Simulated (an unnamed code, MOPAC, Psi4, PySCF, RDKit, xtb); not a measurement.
Complex: CH5NSe (SMILES C[Se]N) (first 8 atoms) with CH4 (SMILES C); geometry from B3LYP-D3(BJ)/def2-TZVP, rigid monomers moved along the line of their centres of mass till N3···H13 is 2.53 Å.
(charge 0, multiplicity 1):
```xyz
13

C     -1.51474    -0.57554    -0.86855
Se    -1.01596    -0.37287     1.02522
N      0.71729    -1.03898     1.04690
H     -1.48725    -1.62447    -1.15633
H     -2.53426    -0.20074    -0.96247
H     -0.85298     0.01491    -1.49883
H      0.74078    -2.01102     0.76441
H      1.32702    -0.49583     0.44819
C     -0.00655    -0.07131     4.32054
H     -0.26490     0.96230     4.09225
H      0.54684    -0.10840     5.25860
H     -0.91988    -0.65795     4.41458
H      0.60191    -0.47788     3.51416
```

```tsv
level	interaction energy (kcal/mol)	cost
UFF	0.31	-
GFN-FF	-0.54	-
AM1	0.64	-
PM3	-1.17	-
PM6	1.02	-
PM7	-0.86	-
GFN1-xTB	-1.27	-
GFN2-xTB	-1.45	-
HF/STO-3G (no counterpoise)	0.73	-
HF/3-21G (no counterpoise)	-0.50	-
HF/6-31G*	1.90	-
HF/6-31G* (no counterpoise)	1.49	-
HF/aug-cc-pVDZ	2.13	-
PBE/def2-TZVPPD	0.41	×1
PBE-D3(BJ)/def2-TZVPPD	-0.83	×1
PBE-D4/def2-TZVPPD	-0.86	×1
BP86/6-31G* (no counterpoise)	0.84	-
r2SCAN/def2-TZVPPD	-0.09	×2
r2SCAN-D3(BJ)/def2-TZVPPD	-0.58	×2
r2SCAN-D4/def2-TZVPPD	-0.51	×2
B3LYP/3-21G (no counterpoise)	-1.73	-
B3LYP/6-31G*	1.21	-
B3LYP/6-31G* (no counterpoise)	0.52	-
B3LYP/def2-TZVPPD	1.34	×1
B3LYP-D3(BJ)/def2-TZVPPD	-0.73	×1
B3LYP-D4/def2-TZVPPD	-0.62	×1
PBE0/def2-TZVPPD	0.40	×2
PBE0-D3(BJ)/def2-TZVPPD	-0.80	×2
PBE0-D4/def2-TZVPPD	-0.76	×2
M06-2X/6-31G* (no counterpoise)	-1.50	-
wB97X-V/def2-TZVPPD	-0.57	×3
wB97M-V/def2-TZVPPD	-0.64	×3
MP2/6-31G*	0.75	-
MP2/6-31G* (no counterpoise)	-0.55	-
MP2/aug-cc-pVDZ	-0.26	-
SCS-MP2/aug-cc-pVDZ	0.36	-
CCSD/aug-cc-pVDZ	0.18	-
CCSD(T)/aug-cc-pVDZ	-0.14	×20
SAPT0/aug-cc-pVDZ	-0.80	-
```

The rows run from -1.73 (B3LYP/3-21G (no counterpoise)) to 2.13 kcal/mol (HF/aug-cc-pVDZ). In aug-cc-pVDZ the value moves HF 2.13, MP2 -0.26, CCSD 0.18, CCSD(T) -0.14, a shift of -2.27 from HF to CCSD(T). The dispersion term adds -1.24 in PBE-D3(BJ), -1.28 in PBE-D4, -0.49 in r2SCAN-D3(BJ). The 6 functionals in def2-TZVPPD without D3 or D4 span 1.98, from wB97M-V to B3LYP.

Monomers are frozen at their geometry in the pair; levels with a basis set take the counterpoise correction. Rows marked so take none. RDKit's UFF carries no charges.

Cores are frozen in the correlated methods. Filled d and f shells under p-block atoms count as core. Rows in 3-21G, 6-31G*, STO-3G carry no dispersion term and start afresh at each structure (6-31G* with six Cartesian d functions); the Pople sets are all-electron and without relativity. MP2/6-31G* freezes PySCF's default core, which leaves 3d correlated. The state that AM1, PM3, PM6, PM7 reach isn't checked; PM7 holds dispersion and hydrogen-bond terms.

Run with the unnamed code; MOPAC for AM1, PM3, PM6, PM7 (differences of heats of formation); Psi4 for SAPT; PySCF for 3-21G rows, 6-31G* rows, STO-3G rows, the dispersion terms; RDKit for the force fields; xtb for the GFN methods. Values without a source in brackets are computed.

Costs are rough ratios of core time to PBE/def2-TZVPPD (about 13 s over the structures, on one shared machine); a dash marks a level with no comparable run of its own.
